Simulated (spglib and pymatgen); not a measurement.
Film: PmMg, Pm-3m (No. 221), a = b = c = 3.8693 Å, α = β = γ = 90.00°.

Substrate: TiO2, P4₂/mnm (No. 136), a = b = 4.5998 Å, c = 2.9592 Å, α = β = γ = 90.00°; face (100).

Task: Find a small coincidence cell for low-index faces of PmMg on TiO2 (100), and its misfit.

Result: This is not unique; one that fits is lattice matching after Zur and McGill, cells up to 250 Å², about 3 % in length and 1 % in angle, strain as put on the film; geometry alone, chemistry at the interface ignored.

```json
[
 {"film face": "(001)", "film meshes": "11", "substrate meshes": "12", "area (Å²)": "163.3", "side 1 (Å)": "5.47", "side 2 (Å)": "29.98", "angle (°)": "84.9", "strain 1 (%)": "-0.0", "strain 2 (%)": "-0.8"},
 {"film face": "(110)", "film meshes": "9", "substrate meshes": "14", "area (Å²)": "190.6", "side 1 (Å)": "5.47", "side 2 (Å)": "34.85", "angle (°)": "89.1", "strain 1 (%)": "-0.0", "strain 2 (%)": "+0.1"},
 {"film face": "(111)", "film meshes": "none", "substrate meshes": "–", "area (Å²)": "–", "side 1 (Å)": "–", "side 2 (Å)": "–", "angle (°)": "–", "strain 1 (%)": "–", "strain 2 (%)": "–"},
 {"film face": "(211)", "film meshes": "5", "substrate meshes": "13", "area (Å²)": "177.0", "side 1 (Å)": "12.70", "side 2 (Å)": "14.11", "angle (°)": "80.9", "strain 1 (%)": "-1.0", "strain 2 (%)": "-2.5"}
]
```

TiO2: Structure: Materials Project mp-2657, relaxed with DFT.

Coordinates from mp-569593 of the Materials Project (computed, not measured). Analysis: spglib and pymatgen, 0.01 Å.
